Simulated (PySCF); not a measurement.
Gas-phase reaction: 2 H₃SiNH₂ → N₂H₂ + 2 SiH₄

Computed with PySCF and rigid-rotor harmonic-oscillator thermochemistry at 1 bar. † marks an energy on the PBE0/def2-TZVP geometry and frequencies; other levels use their own. MP2 and CCSD(T) freeze the core. 6-31G* has spherical d functions here. All species are closed-shell singlets. B3LYP is the form with VWN-RPA correlation. H₃SiNH₂: computed as isolated molecules; such fragments, hydroxides, amides, oligomers or adducts are transient or little studied in the gas. MP2 isn't extrapolated to the basis-set limit. CCSD(T) isn't extrapolated to the basis-set limit.

```
level                ΔH°(298 K), kJ
-------------------  --------------
B3LYP/def2-TZVP†                332
BLYP/def2-TZVP†                 305
CCSD(T)/def2-SVP†               288
CCSD(T)/def2-TZVPP†      (withheld)
HF/6-31G*                (withheld)
HF/def2-TZVP†                   338
MP2/def2-SVP†            (withheld)
MP2/def2-TZVPP†                 374
LDA/def2-TZVP†           (withheld)
```

**Question.** Fill in the missing entries.

**Answer.** 
- CCSD(T)/def2-TZVPP†, ΔH°(298 K), kJ: 342
- HF/6-31G*, ΔH°(298 K), kJ: 302
- MP2/def2-SVP†, ΔH°(298 K), kJ: 322
- LDA/def2-TZVP†, ΔH°(298 K), kJ: 386
